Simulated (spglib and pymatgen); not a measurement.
Space group P6₃ (No. 173); a = 9.4983 Å, b = 9.4983 Å, c = 6.1602 Å, α = 90.00°, β = 90.00°, γ = 120.00°

```tsv
atom	site	symmetry	x	y	z
Dy	6c	1	0.3733	0.1549	0.1738
Ga	2b	3..	0.3333	0.6667	0.1054
Fe	2a	3..	0.0000	0.0000	0.0092
S	6c	1	0.5660	0.0856	0.4474
S	2b	3..	0.3333	0.6667	0.4703
S	6c	1	0.1246	0.2177	0.2654
```

### Question
Generate every atomic position in the conventional cell.

### Answer
24 atoms, in fractional coordinates:

```json
[
 {"atom": "Dy", "x": "0.1549", "y": "0.7816", "z": "0.6738"},
 {"atom": "Dy", "x": "0.2184", "y": "0.3733", "z": "0.6738"},
 {"atom": "Dy", "x": "0.3733", "y": "0.1549", "z": "0.1738"},
 {"atom": "Dy", "x": "0.6267", "y": "0.8451", "z": "0.6738"},
 {"atom": "Dy", "x": "0.7816", "y": "0.6267", "z": "0.1738"},
 {"atom": "Dy", "x": "0.8451", "y": "0.2184", "z": "0.1738"},
 {"atom": "Ga", "x": "0.3333", "y": "0.6667", "z": "0.1054"},
 {"atom": "Ga", "x": "0.6667", "y": "0.3333", "z": "0.6054"},
 {"atom": "Fe", "x": "0.0000", "y": "0.0000", "z": "0.0092"},
 {"atom": "Fe", "x": "0.0000", "y": "0.0000", "z": "0.5092"},
 {"atom": "S", "x": "0.0856", "y": "0.5196", "z": "0.9474"},
 {"atom": "S", "x": "0.4340", "y": "0.9144", "z": "0.9474"},
 {"atom": "S", "x": "0.4804", "y": "0.5660", "z": "0.9474"},
 {"atom": "S", "x": "0.5196", "y": "0.4340", "z": "0.4474"},
 {"atom": "S", "x": "0.5660", "y": "0.0856", "z": "0.4474"},
 {"atom": "S", "x": "0.9144", "y": "0.4804", "z": "0.4474"},
 {"atom": "S", "x": "0.3333", "y": "0.6667", "z": "0.4703"},
 {"atom": "S", "x": "0.6667", "y": "0.3333", "z": "0.9703"},
 {"atom": "S", "x": "0.0931", "y": "0.8754", "z": "0.2654"},
 {"atom": "S", "x": "0.1246", "y": "0.2177", "z": "0.2654"},
 {"atom": "S", "x": "0.2177", "y": "0.0931", "z": "0.7654"},
 {"atom": "S", "x": "0.7823", "y": "0.9069", "z": "0.2654"},
 {"atom": "S", "x": "0.8754", "y": "0.7823", "z": "0.7654"},
 {"atom": "S", "x": "0.9069", "y": "0.1246", "z": "0.7654"}
]
```

Coordinates from mp-1192184 of the Materials Project (computed, not measured). (spglib and pymatgen; tolerance 0.01 Å.)
